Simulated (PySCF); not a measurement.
Gas-phase reaction: HPO₂ + H₂ → PH₃ + 2 O

Method: PySCF energies plus ideal-gas RRHO corrections (1 bar). † marks an energy on the PBE0/def2-TZVP geometry and frequencies. CCSD(T) freezes the core. Open shells (unrestricted): O (multiplicity 3, electronic degeneracy 9); the rest are closed-shell singlets. Spin-orbit splitting is ignored; it lowers the true energy and changes the entropy of O. B3LYP is the form with VWN-RPA correlation. HPO₂: computed as isolated molecules; such fragments, hydroxides, amides, oligomers or adducts are transient or little studied in the gas. CCSD(T) isn't extrapolated to the basis-set limit; its ΔH°(298 K) is 797.3 kJ in def2-SVP and 911.7 kJ in def2-TZVPP. The harmonic model lacks anharmonicity and excited electronic states, which grow with temperature; levels with a mode under 35 cm⁻¹ are left out. Internal rotation in HPO₂ is treated as a harmonic vibration of one conformer, which makes the entropy rough.

ΔH° and ΔS° at 298 K: B3LYP/def2-TZVP† 933 kJ, 142 J/K; BLYP/def2-TZVP† 980 kJ, 142 J/K; CCSD(T)/def2-SVP† 797 kJ, 142 J/K.

### Question
With the heat capacities included, give log10 K (1 bar) at 500, 600, 1600, 1800, 2000 K from B3LYP/def2-TZVP†, BLYP/def2-TZVP†, CCSD(T)/def2-SVP†.

### Answer
| T (K) | B3LYP/def2-TZVP† | BLYP/def2-TZVP† | CCSD(T)/def2-SVP† |
|---|---|---|---|
| 500 | -90.1 | -95.0 | -75.9 |
| 600 | -73.9 | -77.9 | -62.0 |
| 1600 | -23.1 | -24.6 | -18.6 |
| 1800 | -19.6 | -21.0 | -15.7 |
| 2000 | -16.9 | -18.1 | -13.4 |
